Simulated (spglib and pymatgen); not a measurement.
Film: PrCuSb2, P4/nmm, origin choice 1 (No. 129), a = b = 4.3712 Å, c = 10.2460 Å, α = β = γ = 90.00°.

Substrate: Cu, Fm-3m (No. 225), a = b = c = 3.5774 Å, α = β = γ = 90.00°; face (111).

Q: Find a small coincidence cell for low-index faces of PrCuSb2 on Cu (111), and its misfit.

A: This is not unique; one that fits is lattice matching after Zur and McGill, cells up to 250 Å², about 3 % in length and 1 % in angle, strain as put on the film; geometry alone, chemistry at the interface ignored.

```json
[
 {"film face": "(001)", "film meshes": "4", "substrate meshes": "14", "area (Å²)": "77.6", "side 1 (Å)": "4.38", "side 2 (Å)": "17.71", "angle (°)": "90.0", "strain 1 (%)": "+0.2", "strain 2 (%)": "+1.3"},
 {"film face": "(100)", "film meshes": "1", "substrate meshes": "8", "area (Å²)": "44.3", "side 1 (Å)": "4.38", "side 2 (Å)": "10.12", "angle (°)": "90.0", "strain 1 (%)": "+0.2", "strain 2 (%)": "-1.2"},
 {"film face": "(110)", "film meshes": "none", "substrate meshes": "–", "area (Å²)": "–", "side 1 (Å)": "–", "side 2 (Å)": "–", "angle (°)": "–", "strain 1 (%)": "–", "strain 2 (%)": "–"},
 {"film face": "(101)", "film meshes": "2", "substrate meshes": "18", "area (Å²)": "99.8", "side 1 (Å)": "4.38", "side 2 (Å)": "22.77", "angle (°)": "90.0", "strain 1 (%)": "+0.2", "strain 2 (%)": "+2.2"}
]
```

Cu: The structure is the DFT-relaxed one (GGA, GGA+U or r2SCAN) of Materials Project entry mp-30.

Structure: Materials Project mp-19848, relaxed with DFT. (spglib and pymatgen; tolerance 0.01 Å.)
